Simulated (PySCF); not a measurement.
Gas-phase reaction: 3 HBr + 3 GaBr = 2 GaBr₃ + GaH₃

Computed with PySCF and rigid-rotor harmonic-oscillator thermochemistry at 1 bar. † marks an energy on the PBE0/def2-TZVP geometry and frequencies; other levels use their own. MP2 and CCSD(T) freeze the core. 6-31G* has spherical d functions here. All species are closed-shell singlets. B3LYP is the form with VWN-RPA correlation. Br, Ga: all electrons, no relativistic terms. GaH₃: computed as isolated molecules; such fragments, hydroxides, amides, oligomers or adducts are transient or little studied in the gas. MP2 isn't extrapolated to the basis-set limit; its ΔH°(298 K) is -387.7 kJ in def2-SVP and -389.2 kJ in def2-TZVPP. CCSD(T) isn't extrapolated to the basis-set limit; its ΔH°(298 K) is -324.2 kJ in def2-SVP and -341.1 kJ in def2-TZVPP. The harmonic model lacks anharmonicity and excited electronic states, which grow with temperature; levels with a mode under 35 cm⁻¹ are left out. Soft modes under 120 cm⁻¹ make the harmonic entropy rough for GaBr₃.

```json
[
 {"level": "B3LYP/6-31G*", "ΔE electronic, kJ": "-220", "ΔH°(298 K), kJ": "-216", "ΔS°(298 K), J/K": "-410", "ΔG°(2000 K), kJ": "565"},
 {"level": "B3LYP/def2-TZVP†", "ΔE electronic, kJ": "-226", "ΔH°(298 K), kJ": "-222", "ΔS°(298 K), J/K": "-412", "ΔG°(2000 K), kJ": "563"},
 {"level": "BLYP/def2-TZVP†", "ΔE electronic, kJ": "-170", "ΔH°(298 K), kJ": "-167", "ΔS°(298 K), J/K": "-412", "ΔG°(2000 K), kJ": "618"},
 {"level": "CCSD(T)/def2-TZVPP†", "ΔE electronic, kJ": "-345", "ΔH°(298 K), kJ": "-341", "ΔS°(298 K), J/K": "-412", "ΔG°(2000 K), kJ": "444"},
 {"level": "M06-2X/def2-TZVP†", "ΔE electronic, kJ": "-348", "ΔH°(298 K), kJ": "-345", "ΔS°(298 K), J/K": "-412", "ΔG°(2000 K), kJ": "440"},
 {"level": "MP2/def2-TZVPP†", "ΔE electronic, kJ": "-393", "ΔH°(298 K), kJ": "-389", "ΔS°(298 K), J/K": "-412", "ΔG°(2000 K), kJ": "396"},
 {"level": "PBE/def2-TZVP†", "ΔE electronic, kJ": "-264", "ΔH°(298 K), kJ": "-260", "ΔS°(298 K), J/K": "-412", "ΔG°(2000 K), kJ": "524"},
 {"level": "r2SCAN/def2-TZVP†", "ΔE electronic, kJ": "-354", "ΔH°(298 K), kJ": "-350", "ΔS°(298 K), J/K": "-412", "ΔG°(2000 K), kJ": "435"},
 {"level": "ωB97M-V/def2-TZVP†", "ΔE electronic, kJ": "-306", "ΔH°(298 K), kJ": "-302", "ΔS°(298 K), J/K": "-412", "ΔG°(2000 K), kJ": "483"}
]
```
ΔH° is lowest at MP2/def2-TZVPP† and highest at BLYP/def2-TZVP†. No reference value is set beside these.
